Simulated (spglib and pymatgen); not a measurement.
Space group Ibam (No. 72); a = 10.947 Å, b = 12.916 Å, c = 6.450 Å, α = 90.00°, β = 90.00°, γ = 90.00°

```json
[
 {"atom": "La", "site": "8j", "symmetry": "..m", "x": "0.2290", "y": "0.1422", "z": "0.0000"},
 {"atom": "Sn", "site": "8j", "symmetry": "..m", "x": "0.1645", "y": "0.4111", "z": "0.0000"},
 {"atom": "Sn", "site": "4a", "symmetry": "222", "x": "0.0000", "y": "0.0000", "z": "0.2500"},
 {"atom": "Sn", "site": "8g", "symmetry": ".2.", "x": "0.0000", "y": "0.2758", "z": "0.2500"},
 {"atom": "Rh", "site": "8j", "symmetry": "..m", "x": "0.1075", "y": "0.1401", "z": "0.5000"},
 {"atom": "Rh", "site": "4b", "symmetry": "222", "x": "0.0000", "y": "0.5000", "z": "0.2500"}
]
```

Task: Generate every atomic position in the conventional cell.

Result: 40 atoms, in fractional coordinates:

| atom | x | y | z |
|---|---|---|---|
| La | 0.2290 | 0.1422 | 0.0000 |
| La | 0.2290 | 0.8578 | 0.5000 |
| La | 0.2710 | 0.3578 | 0.5000 |
| La | 0.2710 | 0.6422 | 0.0000 |
| La | 0.7290 | 0.3578 | 0.0000 |
| La | 0.7290 | 0.6422 | 0.5000 |
| La | 0.7710 | 0.1422 | 0.5000 |
| La | 0.7710 | 0.8578 | 0.0000 |
| Sn | 0.1645 | 0.4111 | 0.0000 |
| Sn | 0.1645 | 0.5889 | 0.5000 |
| Sn | 0.3355 | 0.0889 | 0.5000 |
| Sn | 0.3355 | 0.9111 | 0.0000 |
| Sn | 0.6645 | 0.0889 | 0.0000 |
| Sn | 0.6645 | 0.9111 | 0.5000 |
| Sn | 0.8355 | 0.4111 | 0.5000 |
| Sn | 0.8355 | 0.5889 | 0.0000 |
| Sn | 0.0000 | 0.0000 | 0.2500 |
| Sn | 0.0000 | 0.0000 | 0.7500 |
| Sn | 0.5000 | 0.5000 | 0.2500 |
| Sn | 0.5000 | 0.5000 | 0.7500 |
| Sn | 0.0000 | 0.2758 | 0.2500 |
| Sn | 0.0000 | 0.2758 | 0.7500 |
| Sn | 0.0000 | 0.7242 | 0.2500 |
| Sn | 0.0000 | 0.7242 | 0.7500 |
| Sn | 0.5000 | 0.2242 | 0.2500 |
| Sn | 0.5000 | 0.2242 | 0.7500 |
| Sn | 0.5000 | 0.7758 | 0.2500 |
| Sn | 0.5000 | 0.7758 | 0.7500 |
| Rh | 0.1075 | 0.1401 | 0.5000 |
| Rh | 0.1075 | 0.8599 | 0.0000 |
| Rh | 0.3925 | 0.3599 | 0.0000 |
| Rh | 0.3925 | 0.6401 | 0.5000 |
| Rh | 0.6075 | 0.3599 | 0.5000 |
| Rh | 0.6075 | 0.6401 | 0.0000 |
| Rh | 0.8925 | 0.1401 | 0.0000 |
| Rh | 0.8925 | 0.8599 | 0.5000 |
| Rh | 0.0000 | 0.5000 | 0.2500 |
| Rh | 0.0000 | 0.5000 | 0.7500 |
| Rh | 0.5000 | 0.0000 | 0.2500 |
| Rh | 0.5000 | 0.0000 | 0.7500 |

Structure: Materials Project mp-30755, relaxed with DFT. Worked out with spglib and pymatgen to 0.01 Å.
